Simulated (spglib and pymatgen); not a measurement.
Space group P6₃/mmc (No. 194); a = b = 3.846 Å, c = 14.970 Å, α = β = 90.00°, γ = 120.00°

| atom | site | symmetry | x | y | z |
|---|---|---|---|---|---|
| Pr | 4f | 3m. | 0.3333 | 0.6667 | 0.0926 |
| C | 2a | -3m. | 0.0000 | 0.0000 | 0.0000 |
| Br | 2d | -6m2 | 0.6667 | 0.3333 | 0.2500 |

**Question.** What layers does a cut along (001) meet, and what is the surface unit cell?

**Answer.** Surface mesh 3.846 Å × 3.846 Å, angle 120.0°, area 12.81 Å². The stacking repeats (up to a lateral shift) every 14.970 Å. Layers (atoms within 0.1 Å grouped), per mesh:

```json
[
 {"layer": "1", "height (Å)": "0.00", "atoms": "Br", "gap to next (Å)": "2.36"},
 {"layer": "2", "height (Å)": "2.36", "atoms": "Pr", "gap to next (Å)": "1.39"},
 {"layer": "3", "height (Å)": "3.74", "atoms": "C", "gap to next (Å)": "1.39"},
 {"layer": "4", "height (Å)": "5.13", "atoms": "Pr", "gap to next (Å)": "2.36"},
 {"layer": "5", "height (Å)": "7.49", "atoms": "Br", "gap to next (Å)": "2.36"},
 {"layer": "6", "height (Å)": "9.84", "atoms": "Pr", "gap to next (Å)": "1.39"},
 {"layer": "7", "height (Å)": "11.23", "atoms": "C", "gap to next (Å)": "1.39"},
 {"layer": "8", "height (Å)": "12.61", "atoms": "Pr", "gap to next (Å)": "2.36"}
]
```

The structure is the DFT-relaxed one (GGA, GGA+U or r2SCAN) of Materials Project entry mp-568066. Analysis: spglib and pymatgen, 0.01 Å.
